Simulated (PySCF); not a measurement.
Gas-phase reaction: 2 (CH3)3SiF + 3 CF2 ⇌ 2 SiF4 + C3H8 + 2 C3H5 (allyl)

Energies from PySCF (xtb for GFN2), thermal terms from the rigid-rotor harmonic-oscillator model, ideal gas at 1 bar. † marks an energy on the PBE0/def2-TZVP geometry and frequencies; other levels use their own. 6-31G* has spherical d functions here. Open shells (unrestricted): C3H5 (allyl) (multiplicity 2); the rest are closed-shell singlets. GFN2 has no spin-polarisation term. B3LYP is the form with VWN-RPA correlation. Warning, spin contamination: C3H5 (allyl) (HF/def2-TZVP†).

```tsv
level	ΔH°(298 K), kJ
B3LYP/6-31G*	-1171
GFN2-xTB	[?]
HF/def2-TZVP†	-1381
PBE/def2-SVP	[?]
PBE/def2-TZVP†	-1161
PBE0/def2-SVP†	[?]
ωB97M-V/def2-TZVP†	-1169
```

### Question
Fill in the missing entries.

### Answer

- GFN2-xTB, ΔH°(298 K), kJ: -1408
- PBE/def2-SVP, ΔH°(298 K), kJ: -1047
- PBE0/def2-SVP†, ΔH°(298 K), kJ: -1090
